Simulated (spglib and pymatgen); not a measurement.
```
CELL_PARAMETERS angstrom
      5.33484    -3.06976     0.00000
      5.33484     3.06976     0.00000
     -0.17225     0.00000     4.97675
ATOMIC_POSITIONS crystal
  Rb 0.67103 0.67103 0.31391
  Rb 0.32897 0.32897 0.68609
  W  0.00000 0.00000 0.00000
  O  0.85498 0.85498 0.78684
  O  0.14502 0.14502 0.21316
  F  0.30400 0.84246 0.77901
  F  0.69600 0.15754 0.22099
  F  0.15754 0.69600 0.22099
  F  0.84246 0.30400 0.77901
```

Question: Give the reciprocal lattice vectors (with 2π) and the volume of the Brillouin zone.

Answer: rows in 1/Å:
```
 0.5889  -1.0234   0.0204
 0.5889   1.0234   0.0204
 0.0000   0.0000   1.2625
```

Zone volume 1.522 Å⁻³.

Question: How many irreducible k-points remain of a Γ-centred 8×8×10 mesh, with time reversal?

Answer: 186 of 640.

Coordinates from mp-1219649 of the Materials Project (computed, not measured). Worked out with spglib and pymatgen to 0.01 Å.
